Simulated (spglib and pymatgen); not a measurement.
Simulated powder pattern, Cu Kα, λ = 1.54184 Å (kinematic, ideal powder, no thermal factors, no anomalous dispersion; the 14 strongest lines at most, above 1 %, up to 2θ = 90°):

| 2θ (°) | I/Imax (%) |
|---|---|
| 14.09 | 16 |
| 21.60 | 17 |
| 28.40 | 19 |
| 31.63 | 20 |
| 36.74 | 100 |
| 37.69 | 13 |
| 46.45 | 11 |
| 46.63 | 19 |
| 47.86 | 18 |
| 50.29 | 16 |
| 51.04 | 13 |
| 71.00 | 12 |
| 71.60 | 9.9 |
| 79.93 | 11 |

Which structure gives this pattern?
A. Ca5P12Ir19, P-62m (No. 189), a = b = 12.6066 Å, c = 3.9756 Å, α = β = 90.00°, γ = 120.00°
B. Sc2B6Ir, Pbam (No. 55), a = 8.9154 Å, b = 11.2104 Å, c = 3.4694 Å, α = β = γ = 90.00°
C. Sc5P12Ir19, P-62m (No. 189), a = b = 12.5691 Å, c = 3.8960 Å, α = β = 90.00°, γ = 120.00°
D. ScCo5P3, Pnma (No. 62), a = 11.6174 Å, b = 3.5791 Å, c = 10.1664 Å, α = β = γ = 90.00°

C, Sc5P12Ir19, P-62m (No. 189), a = b = 12.5691 Å, c = 3.8960 Å, α = β = 90.00°, γ = 120.00°

Other candidates: ScCo5P3, DFT-relaxed, Materials Project mp-1195823; Ca5P12Ir19, DFT-relaxed, Materials Project mp-18360; Sc2B6Ir, DFT-relaxed, Materials Project mp-1209019.

Structure: Materials Project mp-1219419, relaxed with DFT. Analysis: spglib and pymatgen, 0.01 Å.
